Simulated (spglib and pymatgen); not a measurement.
Space group P2₁/c (No. 14); a = 5.4034 Å, b = 13.7005 Å, c = 7.5817 Å, α = γ = 90.00°, β = 109.86°

```json
[
 {"atom": "Na", "site": "4e", "symmetry": "1", "x": "0.1388", "y": "0.7297", "z": "0.0464"},
 {"atom": "Tb", "site": "4e", "symmetry": "1", "x": "0.0179", "y": "0.4941", "z": "0.2519"},
 {"atom": "Si", "site": "4e", "symmetry": "1", "x": "0.4297", "y": "0.3597", "z": "0.1438"},
 {"atom": "Si", "site": "4e", "symmetry": "1", "x": "0.4186", "y": "0.1378", "z": "0.0679"},
 {"atom": "O", "site": "4e", "symmetry": "1", "x": "0.3135", "y": "0.2491", "z": "0.0802"},
 {"atom": "O", "site": "4e", "symmetry": "1", "x": "0.3867", "y": "0.3778", "z": "0.3460"},
 {"atom": "O", "site": "4e", "symmetry": "1", "x": "0.2148", "y": "0.4345", "z": "0.0159"},
 {"atom": "O", "site": "4e", "symmetry": "1", "x": "0.7345", "y": "0.3641", "z": "0.1689"},
 {"atom": "O", "site": "4e", "symmetry": "1", "x": "0.2023", "y": "0.0616", "z": "0.0830"},
 {"atom": "O", "site": "4e", "symmetry": "1", "x": "0.7161", "y": "0.1254", "z": "0.1990"}
]
```

Primitive lattice vectors (Å):
```
 5.4034   0.0000   0.0000
 0.0000  13.7005   0.0000
-2.5754   0.0000   7.1309
```

### Question
Give the reciprocal lattice vectors (with 2π) and the volume of the Brillouin zone.

### Answer
rows in 1/Å:
```
1.1628  0.0000  0.4200
0.0000  0.4586  0.0000
0.0000  0.0000  0.8811
```

Zone volume 0.4699 Å⁻³.

### Question
How many irreducible k-points remain of a Γ-centred 6×2×4 mesh, with time reversal?

### Answer
28 of 48.

Structure: Materials Project mp-1198731, relaxed with DFT. Worked out with spglib and pymatgen to 0.01 Å.
